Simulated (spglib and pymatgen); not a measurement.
The cell below is in an arbitrary setting: basis, origin, orientation and order of atoms are not standard.

```
KSc(MoO4)2
1.0
    2.94250     5.09655     7.40487
    0.00000     0.00000    -7.40487
   -2.94250     5.09655     0.00000
K Mo O Sc
1 2 8 1
Direct
  0.59369   0.56498   0.78500
  0.92702   0.15013   0.11834
  0.26035   0.97982   0.45167
  0.92702   0.91394   0.11834
  0.42919   0.07240   0.62050
  0.26469   0.56406   0.94950
  0.42919   0.07240   0.11400
  0.75819   0.05756   0.45600
  0.92269   0.56590   0.62050
  0.75819   0.05756   0.94950
  0.26035   0.21601   0.45167
  0.59369   0.06498   0.78500
```

Q: Determine the space group and list the independent atoms.

A: Trigonal, point group -3m, Pearson symbol hP12; the primitive cell holds 12 atoms. Sites, in one of the equivalent choices of origin:

Space group P-3m1 (No. 164); a = b = 5.885 Å, c = 7.405 Å, α = β = 90.00°, γ = 120.00°

| atom | site | symmetry | x | y | z |
|---|---|---|---|---|---|
| K | 1b | -3m. | 0.0000 | 0.0000 | 0.5000 |
| Sc | 1a | -3m. | 0.0000 | 0.0000 | 0.0000 |
| Mo | 2d | 3m. | 0.3333 | 0.6667 | 0.2482 |
| O | 6i | .m. | 0.1645 | 0.3290 | 0.1719 |
| O | 2d | 3m. | 0.3333 | 0.6667 | 0.4844 |

Structure: Materials Project mp-18837, relaxed with DFT. Analysis: spglib and pymatgen, 0.01 Å.
